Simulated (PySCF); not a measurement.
CH4Cl2FNSi, SMILES Cl[Si](CF)(Cl)N.

Geometry optimised at B3LYP-D3(BJ)/def2-SVP. This is a generated structure with no PubChem entry under its InChIKey; it may be hypothetical. Other conformers were not sampled.

Vertical ionisation energy (IE) and electron affinity (EA) in eV. Rows of orbital energies are one-electron estimates. Where ΔSCF, EOM or ADC give a negative EA the extra electron is unbound and the value depends on the basis.

| level | IE | EA |
|---|---|---|
| −ε(HOMO), −ε(LUMO), CAM-B3LYP/def2-TZVP (PySCF) | ? | ? |
| −ε(HOMO), −ε(LUMO), PBE/def2-TZVP (PySCF) | 6.75 | 0.53 |

Question: What belongs in the gaps? (An estimate is asked for; the answer gives what the named calculation found.)

Answer: 
- −ε(HOMO), −ε(LUMO), CAM-B3LYP/def2-TZVP (PySCF), IE: 9.66
- −ε(HOMO), −ε(LUMO), CAM-B3LYP/def2-TZVP (PySCF), EA: -1.23
